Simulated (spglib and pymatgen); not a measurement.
Space group Imma (No. 74); a = 6.661 Å, b = 9.424 Å, c = 6.691 Å, α = β = γ = 90.00°

```csv
atom,site,symmetry,x,y,z
Ca,8g,.2.,0.2500,0.5221,0.2500
Ca,4e,mm2,0.0000,0.2500,0.4569
Ge,4e,mm2,0.0000,0.7500,0.0015
O,4b,2/m..,0.0000,0.0000,0.5000
```

The cell is strained by +2 % along [001]; perpendicular directions and fractional coordinates are kept.

Problem. Give the symmetry of the changed crystal and its independent sites.

Solution. Orthorhombic, point group mmm (order 8, from 8), Pearson symbol oI20. Sites in one of the equivalent settings:

Space group Imma (No. 74); a = 6.6607 Å, b = 9.4238 Å, c = 6.8246 Å, α = β = γ = 90.00°

```csv
atom,site,symmetry,x,y,z
Ca,8g,.2.,0.2500,0.5221,0.2500
Ca,4e,mm2,0.0000,0.2500,0.4569
Ge,4e,mm2,0.0000,0.7500,0.0015
O,4b,2/m..,0.0000,0.0000,0.5000
```

Coordinates from mp-17193 of the Materials Project (computed, not measured). Analysis: spglib and pymatgen, 0.01 Å.
